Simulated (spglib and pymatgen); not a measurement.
Here is the system:

```xyz
12
Lattice="6.3733 0.0000 0.0000 0.0000 3.7577 0.0000 0.0000 0.0000 7.1615" Properties=species:S:1:pos:R:3 pbc="T T T"
Nb     0.1941     0.9394     5.9710
Nb     6.1793     2.8183     1.1905
Nb     2.9926     2.8183     2.3902
Nb     3.3807     0.9394     4.7713
P      4.8823     0.9394     2.6824
P      1.4910     2.8183     4.4791
P      4.6777     2.8183     6.2632
P      1.6956     0.9394     0.8983
Rh     0.9411     0.9394     3.1406
Rh     5.4322     2.8183     4.0209
Rh     2.2456     2.8183     6.7213
Rh     4.1278     0.9394     0.4401
```

Question: Find the space group, the conventional cell and the occupied Wyckoff positions.

Answer: Orthorhombic, point group mmm, Pearson symbol oP12; the primitive cell holds 12 atoms. Sites, in one of the equivalent choices of origin:

Space group Pnma (No. 62); a = 6.373 Å, b = 3.758 Å, c = 7.161 Å, α = β = γ = 90.00°

```
atom  site  symmetry       x       y       z
----  ----  --------  ------  ------  ------
Nb      4c       .m.  0.0304  0.2500  0.8338
P       4c       .m.  0.2660  0.2500  0.1254
Rh      4c       .m.  0.1477  0.2500  0.4385
```

Coordinates from mp-1101948 of the Materials Project (computed, not measured). (spglib and pymatgen; tolerance 0.01 Å.)
